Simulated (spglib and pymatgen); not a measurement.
La2Zr2O7: one structure

An unreduced description of a crystal follows.

```cif
data_La4O14Zr4
_chemical_formula_sum 'La4 O14 Zr4'
_space_group_name_H-M_alt 'P 1'
_space_group_IT_number 1
_cell_length_a 7.64172
_cell_length_b 13.23584
_cell_length_c 18.71831
_cell_angle_alpha 19.471
_cell_angle_beta 35.264
_cell_angle_gamma 30.000
loop_
_space_group_symop_operation_xyz
  'x, y, z'
loop_
_atom_site_label
_atom_site_type_symbol
_atom_site_fract_x
_atom_site_fract_y
_atom_site_fract_z
_atom_site_occupancy
La1 La 0.90388 0.99777 0.67770 1
La2 La 0.40388 0.49777 0.17770 1
La3 La 0.40388 0.99777 0.67770 1
La4 La 0.90388 0.49777 0.67770 1
O1 O 0.40388 0.41159 0.09579 1
O2 O 0.99006 0.41159 0.84579 1
O3 O 0.99006 0.41159 0.09579 1
O4 O 0.81770 0.58395 0.50961 1
O5 O 0.81770 0.99777 0.09579 1
O6 O 0.81770 0.58395 0.25961 1
O7 O 0.81770 0.99777 0.84579 1
O8 O 0.40388 0.58395 0.50961 1
O9 O 0.99006 0.99777 0.25961 1
O10 O 0.40388 0.58395 0.25961 1
O11 O 0.40388 0.41159 0.84579 1
O12 O 0.99006 0.99777 0.50961 1
O13 O 0.40388 0.99777 0.80270 1
O14 O 0.40388 0.99777 0.55270 1
Zr1 Zr 0.40388 0.99777 0.17770 1
Zr2 Zr 0.90388 0.49777 0.17770 1
Zr3 Zr 0.90388 0.99777 0.17770 1
Zr4 Zr 0.40388 0.49777 0.67770 1
```

Task: Reduce this cell to its standard setting and name the space group.

Result: Cubic, point group m-3m, Pearson symbol cF88; the primitive cell holds 22 atoms. Sites, in one of the equivalent choices of origin:

Space group Fd-3m, origin choice 1 (No. 227); a = b = c = 10.8070 Å, α = β = γ = 90.00°

```
atom  site  symmetry       x       y       z
----  ----  --------  ------  ------  ------
La     16c      .-3m  0.1250  0.1250  0.1250
Zr     16d      .-3m  0.6250  0.6250  0.6250
O       8a      -43m  0.0000  0.0000  0.0000
O      48f      2.mm  0.0000  0.0000  0.2931
```

Coordinates from mp-4974 of the Materials Project (computed, not measured). (spglib and pymatgen; tolerance 0.01 Å.)
